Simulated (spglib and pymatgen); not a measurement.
Simulated powder pattern, Co Kα, λ = 1.79026 Å (kinematic, ideal powder, no thermal factors, no anomalous dispersion; the 14 strongest lines at most, above 1 %, up to 2θ = 90°):

| 2θ (°) | I/Imax (%) |
|---|---|
| 25.79 | 10.0 |
| 29.86 | 2.6 |
| 42.74 | 59 |
| 50.59 | 100 |
| 53.01 | 18 |
| 68.33 | 2.9 |
| 78.27 | 21 |
| 84.04 | 31 |

### Question
To which candidate does the pattern belong?
A. ErInNi4, F-43m (No. 216), a = b = c = 6.9482 Å, α = β = γ = 90.00°
B. Er2InNi2, P4/mbm (No. 127), a = b = 7.3217 Å, c = 3.4729 Å, α = β = γ = 90.00°
C. Lu2InNi2, Cmmm (No. 65), a = 3.8289 Å, b = 13.9890 Å, c = 3.5332 Å, α = β = γ = 90.00°
D. Dy2InNi2, Cmmm (No. 65), a = 3.8434 Å, b = 14.1449 Å, c = 3.6888 Å, α = β = γ = 90.00°

### Answer
A, ErInNi4, F-43m (No. 216), a = b = c = 6.9482 Å, α = β = γ = 90.00°

Other candidates: Lu2InNi2, DFT-relaxed, Materials Project mp-1068243; Er2InNi2, DFT-relaxed, Materials Project mp-1079954; Dy2InNi2, DFT-relaxed, Materials Project mp-1068319.

The structure is the DFT-relaxed one (GGA, GGA+U or r2SCAN) of Materials Project entry mp-1024983. By spglib and pymatgen, symprec 0.01 Å.
